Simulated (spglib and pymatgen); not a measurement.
Space group Pnma (No. 62); a = 6.1064 Å, b = 3.0503 Å, c = 4.5589 Å, α = β = γ = 90.00°

```csv
atom,site,symmetry,x,y,z
Ti,4c,.m.,0.1775,0.2500,0.1222
B,4c,.m.,0.0300,0.2500,0.5996
```

Question: Do the factor-group analysis of the Γ-point phonons.

Answer: Point group mmm, 8 atoms in the primitive cell, 24 modes. Γ = 4Ag + 2B1g + 4B2g + 2B3g + 2Au + 4B1u + 2B2u + 4B3u. Acoustic: B1u + B2u + B3u. IR active: 3B1u + B2u + 3B3u. Raman active: 4Ag + 2B1g + 4B2g + 2B3g. Silent: 2Au. (Labels as in phonopy's character tables, standard setting.)

Structure: Materials Project mp-7857, relaxed with DFT. By spglib and pymatgen, symprec 0.01 Å.
